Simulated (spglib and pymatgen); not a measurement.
Space group P6/mmm (No. 191); a = 4.2051 Å, b = 4.2051 Å, c = 2.6799 Å, α = 90.00°, β = 90.00°, γ = 120.00°

```tsv
atom	site	symmetry	x	y	z
Li	2d	-6m2	0.3333	0.6667	0.5000
Pd	1a	6/mmm	0.0000	0.0000	0.0000
```

**Question.** Expand the sites to the full conventional cell.

**Answer.** 3 atoms, in fractional coordinates:

| atom | x | y | z |
|---|---|---|---|
| Li | 0.3333 | 0.6667 | 0.5000 |
| Li | 0.6667 | 0.3333 | 0.5000 |
| Pd | 0.0000 | 0.0000 | 0.0000 |

The structure is the DFT-relaxed one (GGA, GGA+U or r2SCAN) of Materials Project entry mp-728. (spglib and pymatgen; tolerance 0.01 Å.)
